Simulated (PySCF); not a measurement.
Gas-phase reaction: Al2H6 + C4H10 (n-butane) + CH2FCF3 ⇌ 2 Al(CH3)F2 + 2 C2H6

Energies from PySCF, thermal terms from the rigid-rotor harmonic-oscillator model, ideal gas at 1 bar. † marks an energy on the PBE0/def2-TZVP geometry and frequencies; other levels use their own. MP2 freezes the core. 6-31G* has spherical d functions here. All species are closed-shell singlets. Al2H6, Al(CH3)F2: computed as isolated molecules; such fragments, hydroxides, amides, oligomers or adducts are transient or little studied in the gas. MP2 isn't extrapolated to the basis-set limit.

ωB97M-V/def2-TZVP† gives ΔH°(298 K) = -892 kJ.

Q: What do r2SCAN/def2-TZVP†, MP2/def2-TZVPP†, HF/6-31G* give?

A: r2SCAN/def2-TZVP†: -894 kJ; MP2/def2-TZVPP†: -960 kJ; HF/6-31G*: -875 kJ. For scale, ΔH°(298 K) is -892 kJ at this level, -866 kJ at ωB97X-V/def2-TZVP†, and runs from -960 to -780 kJ over the 17 levels computed.
